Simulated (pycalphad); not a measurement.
Phase fractions of Mg-2.75Al-1.16Cu-0.48Fe (at.%)

Computed with pycalphad from the COST 507 light-alloy database (1999), at 1 atm. No gas phase is included, though pure Mg would boil below 1650 K. The database dates from 1999; later assessments differ in places, in temperatures and in the compounds included. Not assessed as a whole: an extrapolation from subsystems, which can miss ternary compounds. Phase fractions are per mole of atoms. Diffusion is slow at the low end, where real alloys seldom reach equilibrium.

```json
[
 {"T (K)": "1650", "liquid": "1.000", "bcc": "-", "ordered bcc (B2)": "-", "hcp": "-", "AL2FE": "-", "AL5FE2": "-", "LAVES_C15": "-", "LAVES_C36": "-", "AL13FE4": "-"},
 {"T (K)": "1570", "liquid": "0.998", "bcc": "0.002", "ordered bcc (B2)": "-", "hcp": "-", "AL2FE": "-", "AL5FE2": "-", "LAVES_C15": "-", "LAVES_C36": "-", "AL13FE4": "-"},
 {"T (K)": "1490", "liquid": "0.996", "bcc": "0.004", "ordered bcc (B2)": "-", "hcp": "-", "AL2FE": "-", "AL5FE2": "-", "LAVES_C15": "-", "LAVES_C36": "-", "AL13FE4": "-"},
 {"T (K)": "1410", "liquid": "0.995", "bcc": "0.005", "ordered bcc (B2)": "-", "hcp": "-", "AL2FE": "-", "AL5FE2": "-", "LAVES_C15": "-", "LAVES_C36": "-", "AL13FE4": "-"},
 {"T (K)": "1330", "liquid": "0.994", "bcc": "0.006", "ordered bcc (B2)": "-", "hcp": "-", "AL2FE": "-", "AL5FE2": "-", "LAVES_C15": "-", "LAVES_C36": "-", "AL13FE4": "-"},
 {"T (K)": "1250", "liquid": "0.993", "bcc": "-", "ordered bcc (B2)": "0.007", "hcp": "-", "AL2FE": "-", "AL5FE2": "-", "LAVES_C15": "-", "LAVES_C36": "-", "AL13FE4": "-"},
 {"T (K)": "1170", "liquid": "0.992", "bcc": "-", "ordered bcc (B2)": "0.008", "hcp": "-", "AL2FE": "-", "AL5FE2": "-", "LAVES_C15": "-", "LAVES_C36": "-", "AL13FE4": "-"},
 {"T (K)": "1090", "liquid": "0.992", "bcc": "-", "ordered bcc (B2)": "0.008", "hcp": "-", "AL2FE": "-", "AL5FE2": "-", "LAVES_C15": "-", "LAVES_C36": "-", "AL13FE4": "-"},
 {"T (K)": "1010", "liquid": "0.991", "bcc": "-", "ordered bcc (B2)": "0.009", "hcp": "-", "AL2FE": "-", "AL5FE2": "-", "LAVES_C15": "-", "LAVES_C36": "-", "AL13FE4": "-"},
 {"T (K)": "930", "liquid": "0.991", "bcc": "-", "ordered bcc (B2)": "0.009", "hcp": "-", "AL2FE": "-", "AL5FE2": "-", "LAVES_C15": "-", "LAVES_C36": "-", "AL13FE4": "-"},
 {"T (K)": "850", "liquid": "0.192", "bcc": "-", "ordered bcc (B2)": "-", "hcp": "0.794", "AL2FE": "0.014", "AL5FE2": "-", "LAVES_C15": "-", "LAVES_C36": "-", "AL13FE4": "-"},
 {"T (K)": "770", "liquid": "-", "bcc": "-", "ordered bcc (B2)": "-", "hcp": "0.955", "AL2FE": "-", "AL5FE2": "0.017", "LAVES_C15": "0.028", "LAVES_C36": "-", "AL13FE4": "-"},
 {"T (K)": "690", "liquid": "-", "bcc": "-", "ordered bcc (B2)": "-", "hcp": "0.954", "AL2FE": "-", "AL5FE2": "0.017", "LAVES_C15": "0.030", "LAVES_C36": "-", "AL13FE4": "-"},
 {"T (K)": "610", "liquid": "-", "bcc": "-", "ordered bcc (B2)": "-", "hcp": "0.950", "AL2FE": "-", "AL5FE2": "0.017", "LAVES_C15": "-", "LAVES_C36": "0.034", "AL13FE4": "-"},
 {"T (K)": "530", "liquid": "-", "bcc": "-", "ordered bcc (B2)": "-", "hcp": "0.947", "AL2FE": "-", "AL5FE2": "0.002", "LAVES_C15": "-", "LAVES_C36": "0.034", "AL13FE4": "0.017"},
 {"T (K)": "450", "liquid": "-", "bcc": "-", "ordered bcc (B2)": "-", "hcp": "0.946", "AL2FE": "-", "AL5FE2": "-", "LAVES_C15": "-", "LAVES_C36": "0.035", "AL13FE4": "0.020"},
 {"T (K)": "370", "liquid": "-", "bcc": "-", "ordered bcc (B2)": "-", "hcp": "0.945", "AL2FE": "-", "AL5FE2": "-", "LAVES_C15": "-", "LAVES_C36": "0.035", "AL13FE4": "0.020"}
]
```

Database names, with the compositions (at.%) that they take in these runs: AL2FE: Al 67 Fe 33; AL5FE2: Al 71 Fe 29; LAVES_C15: Cu 38-40 Mg 33 Al 26-28; LAVES_C36: Al 32-34 Cu 33 Mg 33; AL13FE4: Al 75 Fe 24.
